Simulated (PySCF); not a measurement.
## Computed properties of Si(H)(F)(vinyl)(NH2) (C₂H₆FNSi), SMILES F[SiH](N)C=C

Si(H)(F)(vinyl)(NH2) (C₂H₆FNSi), SMILES N[SiH](C=C)F. The structure is a stationary point at ωB97X-D3(BJ)/def2-SVP. The structure was generated by enumeration, and PubChem lists no compound with its InChIKey, so it may never have been made. The values are those of a single conformer. All values are computed for the isolated molecule unless a solvent is named; none is compared with measurement here.

**Structure.** All 27 harmonic modes at ωB97X-D3(BJ)/def2-SVP (PySCF) are real, so it is a minimum. With heavy atoms numbered as in [SiH:1]([NH2:2])([F:3])[CH:4]=[CH2:5], the shortest bond between them is C4–C5 at 1.339 Å and the longest Si1–C4 at 1.858 Å.

**Vibrations.** The strongest infrared lines (harmonic, unscaled, degenerate partners summed) lie at 951 cm⁻¹ (257 km/mol, H 43 %, Si 35 %, N 16 %), 413 cm⁻¹ (175 km/mol, H 57 %, N 32 %), 2293 cm⁻¹ (156 km/mol, H 97 %). The softest mode is at 91 cm⁻¹ and the zero-point energy is 51.1 kcal/mol.

**Electronic structure.** HF/def2-TZVP (PySCF) places the frontier levels at -10.49 and 2.93 eV, a gap of 13.42 eV, and gives a dipole moment of 1.76 D and a mean polarisability of 51.9 bohr³. PBE/def2-TZVP (PySCF) at the same geometry gives -6.47 and -1.64 eV, so its gap is 8.59 eV narrower. An orbital gap is neither the optical nor the fundamental gap.

**Excitations.** TDA-ωB97X/def2-SVPD (PySCF) has S1 at 6.89 eV (180 nm, f = 0.010, weak); the most intense of the 10 singlets computed lies at 7.76 eV (f = 0.59). T1 (TDA) is at 4.31 eV, 2.58 eV under S1. TDA-PBE/def2-SVPD (PySCF) puts S1 at 4.92 eV. No vertical singlet excitation falls in the visible range (under 3.1 eV).

**NMR.** GIAO shifts at KT2/pcSseg-1 (PySCF) (non-relativistic, atoms alike by connectivity averaged): ¹³C from 130.7 to 140.3 ppm against TMS; ¹H from 1.6 to 6.6 ppm against TMS; ²⁹Si at -22.6 ppm against TMS; ¹⁹F at -189.1 ppm against CFCl3.

**Solvation.** SMD-M06-2X/6-31G* (PySCF) gives -1.4 kcal/mol in water, -4.5 kcal/mol in dichloromethane, -4.5 kcal/mol in acetonitrile (1 M in both phases, gas-phase geometry).
